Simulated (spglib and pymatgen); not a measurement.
```
DyCoSn
1.0
    7.34203     0.00000     0.00000
    0.00000     4.56924     0.00000
    0.00000     0.00000     7.52648
Dy Co Sn
4 4 4
Direct
  0.48143   0.25000   0.21448
  0.51857   0.75000   0.78552
  0.01857   0.75000   0.71448
  0.98143   0.25000   0.28552
  0.34342   0.75000   0.43287
  0.65658   0.25000   0.56713
  0.15658   0.25000   0.93287
  0.84342   0.75000   0.06713
  0.78852   0.25000   0.90035
  0.21148   0.75000   0.09965
  0.71148   0.75000   0.40035
  0.28852   0.25000   0.59965
```

Q: Give the reciprocal lattice vectors (with 2π) and the volume of the Brillouin zone.

A: rows in 1/Å:
```
0.8558  0.0000  0.0000
0.0000  1.3751  0.0000
0.0000  0.0000  0.8348
```

Zone volume 0.9824 Å⁻³.

Q: Reduce the Γ-centred 6×8×6 Monkhorst–Pack mesh by symmetry and time reversal: how many points are left?

A: 80 of 288.

The structure is the DFT-relaxed one (GGA, GGA+U or r2SCAN) of Materials Project entry mp-22228. By spglib and pymatgen, symprec 0.01 Å.
